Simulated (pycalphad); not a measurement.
Source of the numbers: pycalphad with the COST 507 light-alloy database (1999); pressure 1 atm. The database dates from 1999; later assessments differ in places, in temperatures and in the compounds included. Kinetics are ignored, which matters at the lower temperatures.

### Question
How does the equilibrium phase assembly of Mg-0.51Al-0.25Cu (at.%) change on cooling from 777 °C to 77 °C?

### Answer
| T (°C) | phases above | phases below |
|---|---|---|
| 644.9 | liquid | hcp + liquid |
| 520.0 | hcp + liquid | hcp + LAVES_C15 + liquid |
| 517.9 | hcp + LAVES_C15 + liquid | hcp + LAVES_C15 |
| 321.2 | hcp + LAVES_C15 | hcp + LAVES_C15 + LAVES_C36 |
| 311.4 | hcp + LAVES_C15 + LAVES_C36 | hcp + LAVES_C36 |
| 145.5 | hcp + LAVES_C36 | hcp + LAVES_C36 + QPHASE |
Changes were sought between steps of 20 K, so a narrower field can be missed.

Database names, with the compositions (at.%) that they take in these runs: LAVES_C15: Cu 39-43 Mg 33 Al 23-27; LAVES_C36: Al 32-36 Cu 31-35 Mg 33; QPHASE: Al 44 Mg 38 Cu 19.
